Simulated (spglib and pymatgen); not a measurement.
Space group P6₃/mmc (No. 194); a = b = 2.8435 Å, c = 12.4211 Å, α = β = 90.00°, γ = 120.00°

| atom | site | symmetry | x | y | z |
|---|---|---|---|---|---|
| Cr | 4f | 3m. | 0.3333 | 0.6667 | 0.0855 |
| Ga | 2d | -6m2 | 0.6667 | 0.3333 | 0.2500 |
| C | 2a | -3m. | 0.0000 | 0.0000 | 0.0000 |

Q: Generate every atomic position in the conventional cell.

A: 8 atoms, in fractional coordinates:

```
atom       x       y       z
----  ------  ------  ------
Cr    0.3333  0.6667  0.0855
Cr    0.3333  0.6667  0.4145
Cr    0.6667  0.3333  0.5855
Cr    0.6667  0.3333  0.9145
Ga    0.3333  0.6667  0.7500
Ga    0.6667  0.3333  0.2500
C     0.0000  0.0000  0.0000
C     0.0000  0.0000  0.5000
```

The structure is the DFT-relaxed one (GGA, GGA+U or r2SCAN) of Materials Project entry mp-20197. (spglib and pymatgen; tolerance 0.01 Å.)
